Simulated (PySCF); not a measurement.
Gas-phase reaction: 3 SiCl2 + Si3O3 ⇌ 6 SiCl + 3 O

Energies from PySCF (xtb for GFN2), thermal terms from the rigid-rotor harmonic-oscillator model, ideal gas at 1 bar. † marks an energy on the PBE0/def2-TZVP geometry and frequencies; other levels use their own. MP2 and CCSD(T) freeze the core. 6-31G* has spherical d functions here. Open shells (unrestricted): SiCl (multiplicity 2, electronic degeneracy 4), O (multiplicity 3, electronic degeneracy 9); the rest are closed-shell singlets. GFN2 has no spin-polarisation term. Spin-orbit splitting is ignored; it lowers the true energy and changes the entropy of SiCl, O. B3LYP is the form with VWN-RPA correlation. Si3O3: computed as isolated molecules; such fragments, hydroxides, amides, oligomers or adducts are transient or little studied in the gas. MP2 isn't extrapolated to the basis-set limit; its ΔH°(298 K) is 2743.2 kJ in def2-SVP and 2966.4 kJ in def2-TZVPP. CCSD(T) isn't extrapolated to the basis-set limit; its ΔH°(298 K) is 2599.0 kJ in def2-SVP and 2796.1 kJ in def2-TZVPP. The harmonic model lacks anharmonicity and excited electronic states, which grow with temperature; levels with a mode under 35 cm⁻¹ are left out. Soft modes under 120 cm⁻¹ make the harmonic entropy rough for Si3O3.

```tsv
level	ΔE electronic, kJ	ΔH°(298 K), kJ	ΔS°(298 K), J/K	ΔG°(1200 K), kJ
B3LYP/def2-TZVP†	2798	2775	741	1885
BLYP/def2-TZVP†	2817	2794	741	1904
CCSD(T)/def2-SVP†	2622	2599	741	1709
GFN2-xTB	3970	3946	747	3049
HF/6-31G*	1853	1827	754	919
HF/def2-TZVP†	1965	1942	741	1052
MP2/def2-SVP†	2766	2743	741	1853
PBE0/def2-SVP†	2736	2713	741	1823
r2SCAN/def2-TZVP†	2859	2836	741	1946
LDA/def2-TZVP†	3360	3337	741	2447
ωB97X-V/def2-TZVP†	2896	2873	741	1983
```
ΔH° is lowest at HF/6-31G* and highest at GFN2-xTB. No reference value is set beside these.
